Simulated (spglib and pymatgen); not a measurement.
Total pair distribution g(r) of the ideal crystal, all pairs weighted alike, broadened by a Gaussian of σ = 0.08 Å:

```
r (Å) | g(r)
      2.3 |  0.00
      2.4 |  0.07
      2.5 | #### 0.62
      2.6 | ######### 1.47
      2.7 | ######## 1.35
      2.8 | ###### 0.91
      2.9 | ############ 1.90
      3.0 | ############### 2.41
      3.1 | ##################### 3.50
      3.2 | ############################## 4.88
      3.3 | ################### 3.17
      3.4 | ##### 0.85
      3.5 | #### 0.59
      3.6 | # 0.24
      3.7 |  0.02
      3.8 |  0.00
      3.9 |  0.00
      4.0 |  0.00
      4.1 |  0.02
      4.2 |  0.07
      4.3 | # 0.13
      4.4 | ### 0.45
      4.5 | ##### 0.84
      4.6 | ###### 0.94
      4.7 | ####### 1.15
      4.8 | ######### 1.39
      4.9 | ########### 1.72
      5.0 | ######### 1.39
      5.1 | ####### 1.11
      5.2 | ########## 1.62
      5.3 | ############ 2.02
      5.4 | ############# 2.12
      5.5 | ########## 1.62
      5.6 | #### 0.71
      5.7 | # 0.20
      5.8 | # 0.23
      5.9 | ## 0.37
      6.0 | ### 0.45
```

### Question
To which candidate does the pair distribution belong?
A. Zr18Co5Sn4, Pm (No. 6), a = 8.0132 Å, b = 3.3494 Å, c = 21.1986 Å, α = γ = 90.00°, β = 100.88°
B. Zr4CoP, P4/mcc (No. 124), a = b = 6.4181 Å, c = 5.4629 Å, α = β = γ = 90.00°
C. Zr(MoO4)2, C2/c (No. 15), a = 11.6345 Å, b = 8.0759 Å, c = 7.6150 Å, α = γ = 90.00°, β = 122.44°
D. Zr9CoMo4, P6₃/mmc (No. 194), a = b = 8.8069 Å, c = 8.4443 Å, α = β = 90.00°, γ = 120.00°

### Answer
D, Zr9CoMo4, P6₃/mmc (No. 194), a = b = 8.8069 Å, c = 8.4443 Å, α = β = 90.00°, γ = 120.00°

Other candidates: Zr4CoP, DFT-relaxed, Materials Project mp-1102006; Zr18Co5Sn4, DFT-relaxed, Materials Project mp-1216388; Zr(MoO4)2, DFT-relaxed, Materials Project mp-559825.

Structure: Materials Project mp-1005986, relaxed with DFT. (spglib and pymatgen; tolerance 0.01 Å.)
